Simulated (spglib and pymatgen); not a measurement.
Space group P4/mbm (No. 127); a = b = 8.0174 Å, c = 5.7298 Å, α = β = γ = 90.00°

| atom | site | symmetry | x | y | z |
|---|---|---|---|---|---|
| Cs | 2c | m.mm | 0.0000 | 0.5000 | 0.5000 |
| Dy | 2a | 4/m.. | 0.0000 | 0.0000 | 0.0000 |
| Br | 2b | 4/m.. | 0.5000 | 0.5000 | 0.5000 |
| Br | 4g | m.2m | 0.2796 | 0.2204 | 0.0000 |

Problem. Generate every atomic position in the conventional cell.

Solution. 10 atoms, in fractional coordinates:

```json
[
 {"atom": "Cs", "x": "0.0000", "y": "0.5000", "z": "0.5000"},
 {"atom": "Cs", "x": "0.5000", "y": "0.0000", "z": "0.5000"},
 {"atom": "Dy", "x": "0.0000", "y": "0.0000", "z": "0.0000"},
 {"atom": "Dy", "x": "0.5000", "y": "0.5000", "z": "0.0000"},
 {"atom": "Br", "x": "0.0000", "y": "0.0000", "z": "0.5000"},
 {"atom": "Br", "x": "0.5000", "y": "0.5000", "z": "0.5000"},
 {"atom": "Br", "x": "0.2204", "y": "0.7204", "z": "0.0000"},
 {"atom": "Br", "x": "0.2796", "y": "0.2204", "z": "0.0000"},
 {"atom": "Br", "x": "0.7204", "y": "0.7796", "z": "0.0000"},
 {"atom": "Br", "x": "0.7796", "y": "0.2796", "z": "0.0000"}
]
```

Coordinates from mp-1079040 of the Materials Project (computed, not measured). Analysis: spglib and pymatgen, 0.01 Å.
